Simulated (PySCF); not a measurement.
Gas-phase reaction: 2 GaH + 2 Cl + H2 ⇌ 2 GaH2Cl

Computed with PySCF and rigid-rotor harmonic-oscillator thermochemistry at 1 bar. † marks an energy on the PBE0/def2-TZVP geometry and frequencies; other levels use their own. 6-31G* has spherical d functions here. Open shells (unrestricted): Cl (multiplicity 2, electronic degeneracy 6); the rest are closed-shell singlets. Spin-orbit splitting is ignored; it lowers the true energy and changes the entropy of Cl. Ga: all electrons, no relativistic terms. GaH, GaH2Cl: computed as isolated molecules; such fragments, hydroxides, amides, oligomers or adducts are transient or little studied in the gas. The harmonic model lacks anharmonicity and excited electronic states, which grow with temperature; levels with a mode under 35 cm⁻¹ are left out.

ΔH° and ΔS° at 298 K: HF/6-31G* -644 kJ, -338 J/K; HF/def2-TZVP† -662 kJ, -337 J/K; PBE/def2-TZVP† -812 kJ, -337 J/K; PBE0/def2-TZVP -825 kJ, -337 J/K; ωB97X-V/def2-TZVP† -840 kJ, -337 J/K.

With the heat capacities included, give log10 K (1 bar) at 1000, 1200, 1400, 1600, 2500 K from HF/6-31G*, HF/def2-TZVP†, PBE/def2-TZVP†, PBE0/def2-TZVP, ωB97X-V/def2-TZVP†.


```tsv
T (K)	HF/6-31G*	HF/def2-TZVP†	PBE/def2-TZVP†	PBE0/def2-TZVP	ωB97X-V/def2-TZVP†
1000	15.6	16.6	24.5	25.1	25.9
1200	10.0	10.8	17.4	17.9	18.6
1400	6.0	6.7	12.3	12.8	13.4
1600	3.0	3.6	8.6	9.0	9.5
2500	-4.5	-4.1	-0.9	-0.6	-0.3
```
